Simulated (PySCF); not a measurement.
Gas-phase reaction: 2 HBO2 + 6 Cl + H2 = 2 BCl2OH + 2 HOCl

Computed with PySCF and rigid-rotor harmonic-oscillator thermochemistry at 1 bar. † marks an energy on the PBE0/def2-TZVP geometry and frequencies; other levels use their own. CCSD(T) freezes the core. 6-31G* has spherical d functions here. Open shells (unrestricted): Cl (multiplicity 2, electronic degeneracy 6); the rest are closed-shell singlets. Spin-orbit splitting is ignored; it lowers the true energy and changes the entropy of Cl. B3LYP is the form with VWN-RPA correlation. BCl2OH: computed as isolated molecules; such fragments, hydroxides, amides, oligomers or adducts are transient or little studied in the gas. CCSD(T) isn't extrapolated to the basis-set limit; its ΔH°(298 K) is -836.4 kJ in def2-SVP and -964.3 kJ in def2-TZVPP. The harmonic model lacks anharmonicity and excited electronic states, which grow with temperature; levels with a mode under 35 cm⁻¹ are left out. Internal rotation in BCl2OH is treated as a harmonic vibration of one conformer, which makes the entropy rough.

ΔH° and ΔS° at 298 K: B3LYP/def2-TZVP† -925 kJ, -562 J/K; CCSD(T)/def2-SVP† -836 kJ, -562 J/K; HF/6-31G* -438 kJ, -564 J/K; M06-2X/def2-TZVP† -1019 kJ, -562 J/K.

Task: With the heat capacities included, give log10 K (1 bar) at 500, 600, 1800, 2000, 2500 K from B3LYP/def2-TZVP†, CCSD(T)/def2-SVP†, HF/6-31G*, M06-2X/def2-TZVP†.

Result: 
```json
[
 {"T (K)": "500", "B3LYP/def2-TZVP†": "67.1", "CCSD(T)/def2-SVP†": "57.8", "HF/6-31G*": "16.1", "M06-2X/def2-TZVP†": "77.0"},
 {"T (K)": "600", "B3LYP/def2-TZVP†": "50.9", "CCSD(T)/def2-SVP†": "43.1", "HF/6-31G*": "8.3", "M06-2X/def2-TZVP†": "59.1"},
 {"T (K)": "1800", "B3LYP/def2-TZVP†": "-3.5", "CCSD(T)/def2-SVP†": "-6.1", "HF/6-31G*": "-17.9", "M06-2X/def2-TZVP†": "-0.8"},
 {"T (K)": "2000", "B3LYP/def2-TZVP†": "-6.3", "CCSD(T)/def2-SVP†": "-8.6", "HF/6-31G*": "-19.2", "M06-2X/def2-TZVP†": "-3.8"},
 {"T (K)": "2500", "B3LYP/def2-TZVP†": "-11.2", "CCSD(T)/def2-SVP†": "-13.0", "HF/6-31G*": "-21.6", "M06-2X/def2-TZVP†": "-9.2"}
]
```
